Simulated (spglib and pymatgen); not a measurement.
# SrCuH6O5 in P2/c

```cif
data_H12Cu2O10Sr2
_chemical_formula_sum 'Sr2 Cu2 H12 O10'
_space_group_name_H-M_alt 'P2/c'
_space_group_IT_number 13
_space_group_name_Hall '-P 2yc'
_cell_length_a 5.46738
_cell_length_b 6.29673
_cell_length_c 7.97730
_cell_angle_alpha 90.000
_cell_angle_beta 107.794
_cell_angle_gamma 90.000
loop_
_space_group_symop_operation_xyz
  'x, y, z'
  '-x, -y, -z'
  '-x, y, -z+1/2'
  'x, -y, z+1/2'
loop_
_atom_site_label
_atom_site_type_symbol
_atom_site_symmetry_multiplicity
_atom_site_Wyckoff_symbol
_atom_site_fract_x
_atom_site_fract_y
_atom_site_fract_z
_atom_site_occupancy
Sr1 Sr 2 e 0.00000 0.44940 0.25000 1
Cu1 Cu 2 a 0.00000 0.00000 0.00000 1
H1 H 4 g 0.63290 0.05330 0.10590 1
H2 H 4 g 0.43250 0.70580 0.14570 1
H3 H 4 g 0.33700 0.26360 0.02430 1
O1 O 4 g 0.28290 0.15760 0.44820 1
O2 O 2 f 0.50000 0.61090 0.25000 1
O3 O 4 g 0.15140 0.27820 0.00020 1
```

Task: Decompose the zone-centre vibrations into irreducible representations and say which are IR or Raman active.

Result: Point group 2/m, 26 atoms in the primitive cell, 78 modes. Γ = 17Ag + 19Bg + 20Au + 22Bu. Acoustic: Au + 2Bu. IR active: 19Au + 20Bu. Raman active: 17Ag + 19Bg. Silent: none. (Labels as in phonopy's character tables, standard setting.)

Task: Which tensor components does the point group allow?

Result: 
| Quantity | Value |
|---|---|
| Point group | 2/m |
| Centre of inversion | yes |
| Chiral (Sohncke) group | no |
| Spontaneous polarisation | forbidden |
| Dielectric tensor | 4 independent; non-zero ε11, ε22, ε33, ε13 |
| Piezoelectric tensor | all zero |
| Elastic tensor | 13 independent; non-zero C11, C12, C13, C15, C22, C23, C25, C33, C35, C44, C46, C55, C66 |

(Cartesian frame: b along y, a along x; Voigt indices.)

The structure is the DFT-relaxed one (GGA, GGA+U or r2SCAN) of Materials Project entry mp-555369. Worked out with spglib and pymatgen to 0.01 Å.
